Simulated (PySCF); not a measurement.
Gas-phase reaction: 2 SnH₂Cl₂ + H₂ ⇌ 2 SnH₃Cl + Cl₂

Computed with PySCF and rigid-rotor harmonic-oscillator thermochemistry at 1 bar. † marks an energy on the PBE0/def2-TZVP geometry and frequencies; other levels use their own. All species are closed-shell singlets. Sn: scalar-relativistic def2 core potential, no spin-orbit coupling. SnH₂Cl₂, SnH₃Cl: computed as isolated molecules; such fragments, hydroxides, amides, oligomers or adducts are transient or little studied in the gas. The harmonic model lacks anharmonicity and excited electronic states, which grow with temperature; levels with a mode under 35 cm⁻¹ are left out. Soft modes under 120 cm⁻¹ make the harmonic entropy rough for SnH₂Cl₂.

ΔH° and ΔS° at 298 K: BLYP/def2-TZVP† 310 kJ, 15 J/K; HF/def2-TZVP† 341 kJ, 15 J/K; PBE/def2-SVP 323 kJ, 15 J/K.

### Question
With the heat capacities included, give log10 K (1 bar) at 1200, 1400, 1600, 1800, 2000 K from BLYP/def2-TZVP†, HF/def2-TZVP†, PBE/def2-SVP.

### Answer
```csv
T (K),BLYP/def2-TZVP†,HF/def2-TZVP†,PBE/def2-SVP
1200,-13.1,-14.5,-13.7
1400,-11.2,-12.4,-11.7
1600,-9.8,-10.8,-10.2
1800,-8.7,-9.6,-9.1
2000,-7.8,-8.6,-8.1
```
